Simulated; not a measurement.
## Converging shifted k-point meshes: Sr4As2O (I4mm, 7 atoms in the cell)

```
CELL_PARAMETERS angstrom
     -2.43616     2.43616     8.19896
      2.43616    -2.43616     8.19896
      2.43616     2.43616    -8.19896
ATOMIC_POSITIONS crystal
  Sr 0.67636 0.67636 0.00000
  Sr 0.32669 0.32669 0.00000
  Sr 0.50000 0.00000 0.50000
  Sr 0.00000 0.50000 0.50000
  As 0.86417 0.86417 0.00000
  As 0.13583 0.13583 0.00000
  O  0.50000 0.50000 0.00000
```

Method: PBEsol, default PAW files made with PBE (plane waves).

Base settings: basis.ecutwfc = 420 eV; kpoints.mp_grid.grid = 5 5 5; hamiltonian.xc = pbesol; hamiltonian.pseudopotentials = {kind: paw} (the program's default PAW files); scf.occupations.method = fermi_dirac; scf.occupations.width = 0.02 eV.

In this ladder: kpoints.mp_grid.shift = 0.5 0.5 0.5.

Shifted meshes do not hold Γ, so a gap read on them misses any band edge there.

Only quantities that move along the ladder and can be compared are tabulated.

The starting cell comes from a database of computed structures (which also holds hypothetical and non-ambient phases and stackings), without a prior relaxation at this level. Its lattice was rescaled by up to half a per cent. One atom was moved a little off its site on purpose. The program's pressure includes its estimate of the finite-basis (Pulay) stress.

| kpoints.mp_grid.grid | free energy less the last step's (meV/atom) | pressure (GPa) | largest difference of a force vector from the last step's (eV/Å) | gap on the mesh (eV) |
|---|---|---|---|---|
| 2 2 2 | 72.48 | -1.54 | 0.127 | 1.277 |
| 3 3 3 | 9.16 | -1.90 | 0.013 | 1.157 |
| 4 4 4 | 2.90 | -1.91 | 0.005 | 1.198 |
| 5 5 5 | 1.02 | -1.91 | 0.002 | 1.159 |
| 6 6 6 | 0.40 | -1.92 | 0.001 | 1.177 |
| 7 7 7 | 0.17 | -1.92 | 0.000 | 1.159 |
| 8 8 8 | 0.07 | -1.92 | 0.000 | 1.168 |
| 9 9 9 | 0.03 | -1.92 | 0.000 | 1.158 |
| 10 10 10 | 0.01 | -1.92 | 0.000 | 1.164 |
| 11 11 11 | 0.01 | -1.92 | 0.000 | 1.158 |
| 12 12 12 | 0.00 | -1.92 | 0.000 | 1.162 |
| 14 14 14 | 0.00 | -1.92 | 0.000 | 1.161 |
| 15 15 15 | 0.00 | -1.92 | 0.000 | 1.157 |
| 19 19 19 | 0.00 | -1.92 | 0.000 | 1.154 |
| 21 21 21 | 0.00 | -1.92 | 0.000 | 1.153 |

Coarsest kpoints.mp_grid.grid that holds the free energy within 2 meV/atom of the last step, with all finer ones: 5 5 5; the step before is off by 2.9 meV/atom.

Coarsest kpoints.mp_grid.grid that holds the forces within 0.02 eV/Å of the last step, with all finer ones: 3 3 3; the step before is off by 0.13 eV/Å.

The gap on the mesh jumps up and down from mesh to mesh; it is no smooth measure of convergence.

Keys are those of the program.
